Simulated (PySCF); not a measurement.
Gas-phase reaction: 2 C3H4 (allene) + C2H4 ⇌ 2 C4H6 (butadiene)

Energies from PySCF, thermal terms from the rigid-rotor harmonic-oscillator model, ideal gas at 1 bar. Table values come from the NASA 1993 polynomials. † marks an energy on the PBE0/def2-TZVP geometry and frequencies. All species are closed-shell singlets.

ωB97X-V/def2-TZVP† gives ΔH°(298 K) = -204.8 kJ.

What does r2SCAN/def2-TZVP† give, and where does the table lie?

r2SCAN/def2-TZVP†: -200.8 kJ. Table: -214.3 kJ.
